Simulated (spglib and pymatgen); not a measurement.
**Tm(CoGe)6 in P6/mmm**

Space group P6/mmm (No. 191); a = 5.0793 Å, b = 5.0793 Å, c = 7.8534 Å, α = 90.00°, β = 90.00°, γ = 120.00°

| atom | site | symmetry | x | y | z |
|---|---|---|---|---|---|
| Tm | 1a | 6/mmm | 0.0000 | 0.0000 | 0.0000 |
| Co | 6i | 2mm | 0.5000 | 0.5000 | 0.2503 |
| Ge | 2c | -6m2 | 0.3333 | 0.6667 | 0.0000 |
| Ge | 2d | -6m2 | 0.3333 | 0.6667 | 0.5000 |
| Ge | 2e | 6mm | 0.0000 | 0.0000 | 0.3439 |

### Question
Decompose the zone-centre vibrations into irreducible representations and say which are IR or Raman active.

### Answer
Point group 6/mmm, 13 atoms in the primitive cell, 39 modes. Γ = 2A1g + 3B1g + B2g + 3E1g + 3E2g + 5A2u + B1u + B2u + 6E1u + E2u. Acoustic: A2u + E1u. IR active: 4A2u + 5E1u. Raman active: 2A1g + 3E1g + 3E2g. Silent: 3B1g + B2g + B1u + B2u + E2u. (Labels as in phonopy's character tables, standard setting.)

The structure is the DFT-relaxed one (GGA, GGA+U or r2SCAN) of Materials Project entry mp-1104464. Analysis: spglib and pymatgen, 0.01 Å.
